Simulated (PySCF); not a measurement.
Gas-phase reaction: 2 WOF4 + O2 ⇌ 2 WO2F2 + 2 F2

Computed with PySCF (xtb for GFN2) and rigid-rotor harmonic-oscillator thermochemistry at 1 bar. † marks an energy on the PBE0/def2-TZVP geometry and frequencies; other levels use their own. MP2 and CCSD(T) freeze the core. Open shells (unrestricted): O2 (multiplicity 3); the rest are closed-shell singlets. GFN2 has no spin-polarisation term. W: scalar-relativistic def2 core potential, no spin-orbit coupling. WO2F2: computed as isolated molecules; such fragments, hydroxides, amides, oligomers or adducts are transient or little studied in the gas. MP2 isn't extrapolated to the basis-set limit. CCSD(T) isn't extrapolated to the basis-set limit. Warning, large T1 diagnostic: WO2F2, WOF4 (CCSD(T)/def2-SVP†). Warning, point group unlike the PBE0 one: WO2F2 (GFN2-xTB).

```tsv
level	ΔH°(298 K), kJ
BLYP/def2-TZVP†	…
CCSD(T)/def2-SVP†	…
GFN2-xTB	1057
MP2/def2-TZVPP†	…
PBE/def2-TZVP†	819
PBE0/def2-SVP†	…
r2SCAN/def2-TZVP†	895
ωB97M-V/def2-TZVP†	867
```

**Question.** Fill in the missing entries.

**Answer.** 
- BLYP/def2-TZVP†, ΔH°(298 K), kJ: 804
- CCSD(T)/def2-SVP†, ΔH°(298 K), kJ: 847
- MP2/def2-TZVPP†, ΔH°(298 K), kJ: 807
- PBE0/def2-SVP†, ΔH°(298 K), kJ: 908
